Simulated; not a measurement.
A run for the program: R-wB97M-V/def2-TZVPPD on C3H8O (SMILES CC(C)O) with ghost functions, monomers drawn apart or pushed together. Files ending in .json are basis or fitting sets from the Basis Set Exchange.

Input for the program:
```yaml
crystal:
  periodic: [false, false, false]
  atoms:
    - {symbol: C, position_ang: [1.20532142, -1.13843060, 4.65858636]}
    - {symbol: C, position_ang: [0.29713971, 0.03391227, 4.99691224]}
    - {symbol: C, position_ang: [0.86775384, 1.36692564, 4.55288588]}
    - {symbol: O, position_ang: [-0.98190449, -0.10264911, 4.33872803]}
    - {symbol: H, position_ang: [2.16769474, -1.03511960, 5.16372165]}
    - {symbol: H, position_ang: [1.37763057, -1.18535378, 3.58214640]}
    - {symbol: H, position_ang: [0.76224956, -2.08439572, 4.98073822]}
    - {symbol: H, position_ang: [0.12009292, 0.06041284, 6.07889562]}
    - {symbol: H, position_ang: [0.17574179, 2.17606991, 4.78810567]}
    - {symbol: H, position_ang: [1.04698500, 1.35960603, 3.47649465]}
    - {symbol: H, position_ang: [1.81328982, 1.56075580, 5.06103578]}
    - {symbol: H, position_ang: [-1.37050116, -0.94744279, 4.59264283]}
basis:
  gaussian:
    orbitals: def2-TZVPPD.json
    ghost_atoms:
      - {symbol: O, position_ang: [-0.50999344, -0.24998942, 0.81977079]}
      - {symbol: H, position_ang: [-0.89635129, 0.48937373, 0.34103602]}
      - {symbol: H, position_ang: [-0.84043481, -0.16947427, 1.73175371]}
hamiltonian:
  xc: {name: wB97M-V}
scf: {lower_state_search: off}
```

The log:

```
WARN dft: RAYON_NUM_THREADS=1 ignored (pool sized by the plan → 1); use --threads N
Functional definition: wB97M-V
these checks for a lower state are left out or cut short: stability, starts, cluster_reference, orbital_swaps, neighbouring_geometries, increment
integrals: 0.44 GiB planned
1464 factors; their error is unknown
integrals: 0.48 GiB planned
504 factors; integrals over basis functions are off by at most 3.7e-5 eV
mean field: 1.84 GiB planned
mean field evaluation 1: about -5282.3757 eV, gradient 5.4e1 eV
mean field evaluation 2: about -5283.9831 eV, gradient 4.9e1 eV
mean field evaluation 4: about -5288.2943 eV, gradient 2.0e0 eV
mean field evaluation 8: about -5288.3116 eV, gradient 1.2e-1 eV
mean field evaluation 16: about -5288.2774 eV, gradient 1.4e-4 eV
mean field -5288.27744688 eV, -194.3406116496 hartree, gradient 2.4e-6 eV, S^2 0.000000; 0 other end points of the search recorded, 0 dependent functions left out
reference -5288.27751040 eV, -194.3406139838 hartree; 17, 17 occupied and 344, 344 virtual orbitals, 1464 factors
Total energy: -5288.27751040 eV, -194.3406139838 hartree
Checks for a lower state left out: stability, starts, cluster_reference, orbital_swaps, neighbouring_geometries, increment
```

The run converged.

Cost: around 25 core-seconds (rough).
